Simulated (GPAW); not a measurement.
# Screening of a field by 2H-VOS monolayer, part 2 of 2

Aim: the dipole that a field along the normal induces in 2H-VOS monolayer.

GPAW 26.7.0; GPAW, PAW setups; layer in a repeated cell with vacuum, relaxation of atoms and in-plane cell (the session's first sound run).

So far. Step 5 (Field on): The dipole is now -0.0568 e Å, against -0.039 in the run without a field.

## Step 8: Field on (continued)

Level of this step: GPAW, PAW setups; slab in vacuum (GPAW).

Electrostatic potential energy of an electron (without an applied field's), less the Fermi level, planar mean against z:

| z (Å) | electrostatic potential energy of an electron (without an applied field's), less the Fermi level, planar mean (eV) |
| --- | --- |
| 0.0 | 5.97 |
| 0.5 | 5.70 |
| 1.0 | 5.70 |
| 1.5 | 5.70 |
| 2.0 | 5.70 |
| 2.5 | 5.70 |
| 3.0 | 5.70 |
| 3.5 | 5.70 |
| 4.0 | 5.70 |
| 4.5 | 5.68 |
| 5.0 | 5.59 |
| 5.5 | 5.17 |
| 6.0 | 3.12 |
| 6.5 | -6.01 |
| 7.0 | -22.5 |
| 7.5 | -8.06 |
| 8.0 | -6.51 |
| 8.5 | -17.1 |
| 9.0 | -13.0 |
| 9.5 | -12.3 |
| 10.0 | -0.983 |
| 10.5 | 5.16 |
| 11.0 | 6.06 |
| 11.5 | 6.20 |
| 12.0 | 6.22 |
| 12.5 | 6.22 |
| 13.0 | 6.22 |
| 13.5 | 6.23 |
| 14.0 | 6.23 |
| 14.5 | 6.23 |
| 15.0 | 6.23 |
| 15.5 | 6.23 |
| 16.0 | 6.23 |
| 16.5 | 6.06 |

The dipole is now -0.0219 e Å, against -0.039 in the run without a field.

## Step 9: Field on

run.py

```python
import json
import numpy as np
from ase import Atoms
from gpaw import GPAW, PW
from gpaw.external import ConstantElectricField

slab = Atoms(
    ['S', 'V', 'O'],
    positions=[
        [-0.00000, 1.69882, 7.00000],
        [0.00000, 0.00000, 8.63223],
        [-0.00000, 1.69882, 9.61940]],
    cell=[[2.94244, -0.0, 0.0], [-1.47123, 2.54824, 0.0], [0.0, 0.0, 16.6194]],
    pbc=[True, True, False],
    magmoms=[0.0, 1.0, 0.0])

slab.calc = GPAW(mode=PW(500), xc='PBE', kpts={'size': (12, 12, 1), 'gamma': True},
                 occupations={'name': 'fermi-dirac', 'width': 0.05}, nbands='160%',
                 convergence={'density': 1e-05}, maxiter=200,
                 poissonsolver={'dipolelayer': 'xy'},
                 external=ConstantElectricField(0.2, [0, 0, 1]),
                 symmetry={'tolerance': 1e-3}, txt='slab.txt')
result = {}
energy = slab.get_potential_energy()
fermi = slab.calc.get_fermi_level()
v = slab.calc.get_electrostatic_potential().mean((0, 1)) - fermi
n = slab.calc.get_pseudo_density().mean((0, 1))
L = slab.cell[2, 2]
z = np.arange(len(v)) * L / len(v)
low, high = slab.positions[:, 2].min(), slab.positions[:, 2].max()
below, above = np.interp([low - 4.8, high + 4.8], z, v)
slopes = [np.interp(x, z, np.gradient(v, z)) for x in (low - 4.8, high + 4.8)]
eps = np.array([[slab.calc.get_eigenvalues(k, s) for k in range(len(slab.calc.get_ibz_k_points()))]
                for s in range(slab.calc.get_number_of_spins())]) - fermi
top, bottom = eps[eps < 0].max(), eps[eps > 0].min()
dipole = slab.get_dipole_moment()[2]
print(f'energy {energy:.4f} eV, Fermi level {fermi:.4f} eV, dipole {dipole:.5f} e A')
print(f'potential 4.8 A off the faces, from the Fermi level: lower {below:.4f} eV, upper {above:.4f} eV')
print(f'slope of the potential there: lower {slopes[0]:.5f}, upper {slopes[1]:.5f} eV/A')
print(f'nearest levels on the mesh: {top:.4f} and {bottom:.4f} eV')
print('magnetic moment', round(slab.get_magnetic_moment(), 3))
result.update(energy=energy, fermi=fermi, dipole=dipole, below=below, above=above, slopes=slopes, edges=[top, bottom],
              z=z.tolist(), v=v.tolist(), n=n.tolist(), positions=slab.positions.tolist(),
              forces=slab.get_forces(apply_constraint=False).tolist(), moments=slab.get_magnetic_moments().tolist())
json.dump(result, open('result.json', 'w'))
```

Started as:

```bash
$ OMP_NUM_THREADS=1 OPENBLAS_NUM_THREADS=1 python run.py
```

Log:

```text
energy -21.6524 eV, Fermi level -1.8269 eV, dipole -0.00438 e A
potential 4.8 A off the faces, from the Fermi level: lower 5.9385 eV, upper 6.0405 eV
slope of the potential there: lower 0.00092, upper 0.00128 eV/A
nearest levels on the mesh: -0.0960 and 0.0084 eV
magnetic moment 0.716
```

The job ended after 67 s (1 thread of AMD EPYC 9B45 (Zen 5), shared host; peak memory 0.41 GiB).

The dipole is now -0.00438 e Å, against -0.039 in the run without a field.

## Step 10: Field on

Edit run.py of step 9 so:

```diff
@@ -20,3 +20,3 @@
                  poissonsolver={'dipolelayer': 'xy'},
-                 external=ConstantElectricField(0.2, [0, 0, 1]),
+                 external=ConstantElectricField(0.3, [0, 0, 1]),
                  symmetry={'tolerance': 1e-3}, txt='slab.txt')
```

Log:

```text
energy -21.6528 eV, Fermi level -1.8451 eV, dipole 0.01313 e A
potential 4.8 A off the faces, from the Fermi level: lower 6.1753 eV, upper 5.8548 eV
slope of the potential there: lower 0.00097, upper 0.00135 eV/A
nearest levels on the mesh: -0.0936 and 0.0098 eV
magnetic moment 0.715
```

It took 67 s on 1 thread; peak memory 0.41 GiB.

Electrostatic potential energy of an electron (without an applied field's), less the Fermi level, planar mean against z:

z (Å), electrostatic potential energy of an electron (without an applied field's), less the Fermi level, planar mean (eV) and a bar from the least value:
```
        0        6.0 ##############################
        1        6.2 ##############################
        2        6.2 ##############################
        3        6.2 ##############################
        4        6.2 ##############################
        5        6.1 ##############################
        6        3.5 ###########################
        7      -22.3 
        8       -6.5 #################
        9      -13.1 ##########
       10       -1.3 ######################
       11        5.7 #############################
       12        5.8 ##############################
       13        5.9 ##############################
       14        5.9 ##############################
       15        5.9 ##############################
       16        5.9 ##############################
```

The dipole is now 0.0131 e Å, against -0.039 in the run without a field.

## Step 11: The series

The members are put on one axis.

This step: induced dipole against applied field (GPAW 26.7.0).

Dipole along the normal against field:

| field (V/Å) | dipole along the normal (e·Å) |
| --- | --- |
| -0.200 | -0.0742 |
| -0.100 | -0.0568 |
| -0.050 | -0.0481 |
| 0.000 | -0.0389 |
| 0.050 | -0.0306 |
| 0.100 | -0.0219 |
| 0.200 | -0.00438 |
| 0.300 | 0.0131 |

## Step 12: Outcome

```yaml
work_function_upper_and_lower_face: 6.413 and 5.468 eV
dipole_along_the_normal: -0.0389 e Å
induced_dipole_per_field: 0.175 e Å per V/Å
out_of_plane_polarisability_per_area_alpha_eps_0_a: 4.22 Å
```

What this shows: The field induces 0.175 e Å per V/Å, a polarisable thickness α/(ε0 A) of 4.22 Å beside 2.62 Å between the outermost nuclei. A perfect conductor would give the distance between its two image planes; a dielectric of thickness t gives t(1 - 1/ε). The two faces differ by 0.95 eV, the step that the slab's dipole makes (e p/(ε0 A) gives 0.94 eV), so the dipole layer is needed. The induced dipole is linear in the field over this range. The relaxation of atoms and cell ran in a fully periodic cell without the dipole layer, so the atoms of this polar layer felt a small spurious field. One magnetic start was tried; another order may lie lower. The layer's cell and atoms come from the relaxation; spin-orbit coupling and temperature are left out.

[Logs are printed without paths, hosts, clocks, repeated set-up lines and the standing remarks that a program may print on its own settings, such as how far it seeks lower states.]

[Hosts, paths, dates, database ids (printed as entryN), source tags and the programs' standing remarks are cut or masked in the printed files.]
